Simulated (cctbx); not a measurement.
## Accept or mend?

Cell a = 3.6600 Å, b = 3.6600 Å, c = 20.8750 Å, α = 90.00°, β = 90.00°, γ = 120.00°; space group R3m (no. 160).

Simulated single-crystal data (cctbx): synchrotron X-rays, λ = 0.7749 Å, to d = 0.65 Å, 95 % of the full sphere, strongest reflection 20000 counts, noise from counting, a 4 % proportional error and a noise floor of 15 counts (s.d.); no absorption.

An anisotropic refinement with weights 1/σ² prints:

```text
Rint 0.034, 29 unique reflections to 1.62 A
cycle     R1     wR2    GooF  max shift (A)
   1  0.0148  0.0372   1.630   0.00555
   2  0.0122  0.0263   1.150   0.00006
final R1 0.0122 wR2 0.0263 GooF 1.150  parameters 12  data/parameter 2.4
atom        x        y        z      Ueq    occ   su(xyz)  su(Uiso or U11)
Ir1    0.66667  0.33333  0.33292   0.0022  1.000  0.00015  0.0018
Te1    0.66667  0.33333  0.05857   0.0047  1.000  0.00020  0.0052  NPD
Te2    0.00000  0.00000  0.27277   0.0140  1.000  0.00030  0.0081  NPD
Ag1    0.00000  0.00000  0.14906   0.0053  1.000  0.00030  0.0038
difference map: max 0.24 min -0.13 rms 0.07
Q1    0.0000  0.0000  0.3675    3    0.24  1.98 A from Te2
Q2    0.0000  0.0000  0.9294    3    0.23  1.47 A from Ir1
Q3    0.0000  0.0000  0.6041    3    0.23  2.11 A from Te2
Q4    0.0000  0.0000  0.6405    3    0.21  1.77 A from Te1
Q5    0.0000  0.0000  0.4976    3    0.19  2.14 A from Ag1
Q6    0.0000  0.0000  0.7730    3    0.16  1.00 A from Te1
```

Q: Accept it or mend it, and why?

Mend it. The fault: data cut at low resolution. Against the right model at the same level, R1 goes from 0.0110 to 0.0122 and GooF from 0.92 to 1.15 and Te1 and Te2 go non-positive-definite. The atoms are right, but there are too few data for the parameters: R1 flatters and the s.u.s grow. Data per parameter fall from 24.5 to 2.4.

The compound is AgTe2Ir. The right model at the same level gives:

```text
Rint 0.032, 294 unique reflections to 0.65 A
cycle     R1     wR2    GooF  max shift (A)
   1  0.0217  0.0598   2.090   0.00541
   2  0.0110  0.0262   0.916   0.00000
final R1 0.0110 wR2 0.0262 GooF 0.916  parameters 12  data/parameter 24.5
atom        x        y        z      Ueq    occ   su(xyz)  su(Uiso or U11)
Ir1    0.66667  0.33333  0.33267   0.0035  1.000  0.00001  0.0001
Te1    0.66667  0.33333  0.05872   0.0069  1.000  0.00002  0.0001
Te2    0.00000  0.00000  0.27330   0.0044  1.000  0.00002  0.0002
Ag1    0.00000  0.00000  0.14891   0.0053  1.000  0.00003  0.0001
Flack x: -0.005(4)
Hooft y: -0.003(6)  Bijvoet pairs: 146
difference map: max 0.82 min -0.77 rms 0.19
Q1    0.1284  0.0642  0.5975    9    0.88  1.72 A from Te2
Q2    0.0759  0.1518  0.7056    9    0.65  0.63 A from Te1
Q3    0.0000  0.0000  0.4856    3    0.65  2.11 A from Ag1
Q4    0.0000  0.0000  0.2366    3    0.63  0.77 A from Te2
Q5    0.0928  0.5464  0.2065    9    0.57  2.21 A from Ag1
Q6    0.9959  0.2564  0.5017   18    0.57  1.43 A from Ag1
```

This is a model crystal, built by substitution and not relaxed, with assumed displacement parameters.

What the underlying runs cost (cctbx, AgTe2Ir), all on 1 thread of Arm Neoverse V2, shared host:

| run | wall time |
| --- | --- |
| refinement | 0.41 s |
| refinement (altered settings) | 0.39 s |

[Middle refinement cycles are left out of these outputs.]

[Logs are printed without paths, hosts, clocks, repeated set-up lines and the standing remarks that a program may print on its own settings, such as how far it seeks lower states.]
